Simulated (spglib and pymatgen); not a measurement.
Film: Sc(P2Ru3)2, P-6m2 (No. 187), a = b = 6.8921 Å, c = 3.6529 Å, α = β = 90.00°, γ = 120.00°.

Substrate: Cu, Fm-3m (No. 225), a = b = c = 3.5774 Å, α = β = γ = 90.00°; face (110).

Problem. Find a small coincidence cell for low-index faces of Sc(P2Ru3)2 on Cu (110), and its misfit.

Solution. This is not unique; one that fits is lattice matching after Zur and McGill, cells up to 250 Å², about 3 % in length and 1 % in angle, strain as put on the film; geometry alone, chemistry at the interface ignored.

```tsv
film face	film meshes	substrate meshes	area (Å²)	side 1 (Å)	side 2 (Å)	angle (°)	strain 1 (%)	strain 2 (%)
(001)	none	–	–	–	–	–	–	–
(100)	3	8	72.4	3.58	20.24	90.0	-2.1	-2.1
(110)	3	14	126.7	3.58	35.41	90.0	-2.1	-1.1
(101)	none	–	–	–	–	–	–	–
```

Cu: The structure is the DFT-relaxed one (GGA, GGA+U or r2SCAN) of Materials Project entry mp-30.

Structure: Materials Project mp-1102487, relaxed with DFT. (spglib and pymatgen; tolerance 0.01 Å.)
